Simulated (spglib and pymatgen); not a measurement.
## LaZnSn: one structure

LaZnSn: hexagonal, a = 4.5867 Å, b = 4.5867 Å, c = 17.3084 Å, α = 90.00°, β = 90.00°, γ = 120.00°.

Q: Compute d for (-1 0 1) and (2 0 -1) and their interplanar angle.

A: d(-1 0 1) = 3.872 Å, d(2 0 -1) = 1.973 Å, angle between normals 173.6°; both lie in the zone [010].

Q: Compute d for (212) and (3 -2 -1) and their interplanar angle.

A: d(212) = 1.479 Å, d(3 -2 -1) = 1.496 Å, angle between normals 61.6°; both lie in the zone [3 8 -7].

Q: Compute d for (032) and (-1 2 -1) and their interplanar angle.

A: d(032) = 1.309 Å, d(-1 2 -1) = 2.273 Å, angle between normals 34.0°; both lie in the zone [-7 -2 3].

The structure is the DFT-relaxed one (GGA, GGA+U or r2SCAN) of Materials Project entry mp-20190. By spglib and pymatgen, symprec 0.01 Å.
